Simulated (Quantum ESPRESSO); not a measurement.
```xyz
14
Lattice="5.6033 0.0000 0.0000 0.0000 5.9465 0.0000 -1.2867 0.0000 7.1828" Properties=species:S:1:pos:R:3 pbc="T T T"
Cs    -0.8427     1.4866     5.1377
Cs     5.1593     4.4598     2.0451
H      2.8016     2.9732     0.0000
H      2.8016     0.0000     0.0000
S      2.0803     4.4598     5.4542
S      2.2362     1.4866     1.7286
O      1.9658     2.7160     0.8393
O      2.3508     3.2305     6.3435
O      2.3508     5.6892     6.3435
O      1.9658     0.2572     0.8393
O      3.0658     4.4598     4.3871
O      1.2508     1.4866     2.7957
O      3.6389     1.4866     2.1456
O      0.6777     4.4598     5.0372
```
The cell comes from the Materials Project (a computed structure). It is CsHSO4 in P2₁/m; whether this form has been observed was not checked. Stability against distortions was not tested. Forces on the atoms reach 0.21 eV/Å at this level.

A lattice sum over point charges, one formal value an element (Cs +1, H +1, S +6, O -2), with no Sternheimer factor, costs far less than a self-consistent run. Taken along the main axis of each site's self-consistent tensor, it gives:

```tsv
site	V along that axis, point charges (a.u.)
H (atoms 3, 4)	-0.568
S (atoms 5, 6)	-0.069
O1 (atoms 7, 8, 9, 10)	0.415
O2 (atoms 11, 12)	0.528
O3 (atoms 13, 14)	0.505
```

### Question
How do the values of PBE PAW (JTH datasets; density from pw.x of a modified build of Quantum ESPRESSO, gradients reconstructed from it by a script) compare?

### Answer
```json
[
 {"site": "H", "Vzz, PAW (a.u.)": "0.037", "PAW over point charges": "-0.1"},
 {"site": "S", "Vzz, PAW (a.u.)": "-0.459", "PAW over point charges": "6.7"},
 {"site": "O1", "Vzz, PAW (a.u.)": "1.464", "PAW over point charges": "3.5"},
 {"site": "O2", "Vzz, PAW (a.u.)": "1.332", "PAW over point charges": "2.5"},
 {"site": "O3", "Vzz, PAW (a.u.)": "1.321", "PAW over point charges": "2.6"}
]
```
Along that axis the sign differs on H.  Cores are frozen. Against all-electron runs on small test molecules, this scheme's |Vzz| missed by −3 to +1 % on H, −3 % on S, −2 to +6 % on O. Cs had no test against all-electron runs. Spin–orbit coupling is left out, a limit on Cs. Where η passes 0.9 the sign of Vzz means little.
